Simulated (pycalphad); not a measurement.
Computed with pycalphad from the COST 507 light-alloy database (1999), at 1 atm. The data set is of 1999 and partly superseded. Phase fractions are per mole of atoms.

Problem. Give the equilibrium state of Al-0.61Li-2.28Cu (at.%) at 525 K.

Solution. fcc, fraction 0.932, with 0.14 Li, 0.10 Cu at.%; ALCULI_TB, fraction 0.059, with 8.0 Li, 32.0 Cu at.%; ALCU_THETA, fraction 0.009, with no Li, 33.2 Cu at.%.

Problem. Give the equilibrium state of Al-0.61Li-2.28Cu (at.%) at 675 K.

Solution. fcc, fraction 0.950, with 0.64 Li, 0.66 Cu at.%; ALCU_THETA, fraction 0.050, with no Li, 32.8 Cu at.%.

Database names, with the compositions (at.%) that they take in these runs: ALCU_THETA: Al 67 Cu 32; ALCULI_TB: Al 60 Cu 32 Li 8. An entry "none" or "no" means that the model of the phase leaves that element out.
